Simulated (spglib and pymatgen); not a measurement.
Film: Ba(AlTe2)2, P4/nbm, origin choice 1 (No. 125), a = b = 8.6874 Å, c = 6.7416 Å, α = β = γ = 90.00°.

Substrate: Cu, Fm-3m (No. 225), a = b = c = 3.5774 Å, α = β = γ = 90.00°; face (110).

Problem. Find a small coincidence cell for low-index faces of Ba(AlTe2)2 on Cu (110), and its misfit.

Solution. One answer among several that fit: lattice matching after Zur and McGill, cells up to 250 Å², about 3 % in length and 1 % in angle, strain as put on the film; geometry alone, chemistry at the interface ignored.

```csv
film face,film meshes,substrate meshes,area (Å²),side 1 (Å),side 2 (Å),angle (°),strain 1 (%),strain 2 (%)
(001),none,–,–,–,–,–,–,–
(100),none,–,–,–,–,–,–,–
(110),2,18,162.9,12.39,13.14,90.0,+0.9,-2.5
(101),2,21,190.0,10.73,17.71,90.0,-2.4,+1.9
```

Cu: The structure is the DFT-relaxed one (GGA, GGA+U or r2SCAN) of Materials Project entry mp-30.

Coordinates from mp-28505 of the Materials Project (computed, not measured). Analysis: spglib and pymatgen, 0.01 Å.
